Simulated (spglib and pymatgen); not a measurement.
Space group Pmn2₁ (No. 31); a = 8.051 Å, b = 7.316 Å, c = 6.896 Å, α = β = γ = 90.00°

```tsv
atom	site	symmetry	x	y	z
Mn	2a	m..	0.0000	0.3563	0.5024
Si	2a	m..	0.5000	0.3361	0.4998
Ag	4b	1	0.2514	0.1734	0.0200
Se	2a	m..	0.0000	0.3740	0.8717
Se	4b	1	0.2643	0.1772	0.4020
Se	2a	m..	0.0000	0.6600	0.3347
```

In the conventional cell, repeated periodically, the Se atom at (0.2643, 0.1772, 0.4020) of the first cell is removed; no atom relaxes.

Question: Which space group has the crystal after this change?

Answer: Triclinic, point group 1 (order 1, from 4), Pearson symbol aP15. Sites in one of the equivalent settings:

Space group P1 (No. 1); a = 6.896 Å, b = 7.316 Å, c = 8.051 Å, α = β = γ = 90.00°

```json
[
 {"atom": "Mn", "site": "1a", "symmetry": "1", "x": "0.4976", "y": "0.6437", "z": "0.0000"},
 {"atom": "Mn", "site": "1a", "symmetry": "1", "x": "0.9976", "y": "0.3563", "z": "0.5000"},
 {"atom": "Si", "site": "1a", "symmetry": "1", "x": "0.0002", "y": "0.3361", "z": "0.0000"},
 {"atom": "Si", "site": "1a", "symmetry": "1", "x": "0.5002", "y": "0.6639", "z": "0.5000"},
 {"atom": "Ag", "site": "1a", "symmetry": "1", "x": "0.4800", "y": "0.1734", "z": "0.7514"},
 {"atom": "Ag", "site": "1a", "symmetry": "1", "x": "0.9800", "y": "0.8266", "z": "0.7486"},
 {"atom": "Ag", "site": "1a", "symmetry": "1", "x": "0.4800", "y": "0.1734", "z": "0.2486"},
 {"atom": "Ag", "site": "1a", "symmetry": "1", "x": "0.9800", "y": "0.8266", "z": "0.2514"},
 {"atom": "Se", "site": "1a", "symmetry": "1", "x": "0.1283", "y": "0.6260", "z": "0.0000"},
 {"atom": "Se", "site": "1a", "symmetry": "1", "x": "0.6283", "y": "0.3740", "z": "0.5000"},
 {"atom": "Se", "site": "1a", "symmetry": "1", "x": "0.0980", "y": "0.1772", "z": "0.7643"},
 {"atom": "Se", "site": "1a", "symmetry": "1", "x": "0.0980", "y": "0.1772", "z": "0.2357"},
 {"atom": "Se", "site": "1a", "symmetry": "1", "x": "0.5980", "y": "0.8228", "z": "0.2643"},
 {"atom": "Se", "site": "1a", "symmetry": "1", "x": "0.6653", "y": "0.3400", "z": "0.0000"},
 {"atom": "Se", "site": "1a", "symmetry": "1", "x": "0.1653", "y": "0.6600", "z": "0.5000"}
]
```

Coordinates from mp-1210646 of the Materials Project (computed, not measured). Worked out with spglib and pymatgen to 0.01 Å.
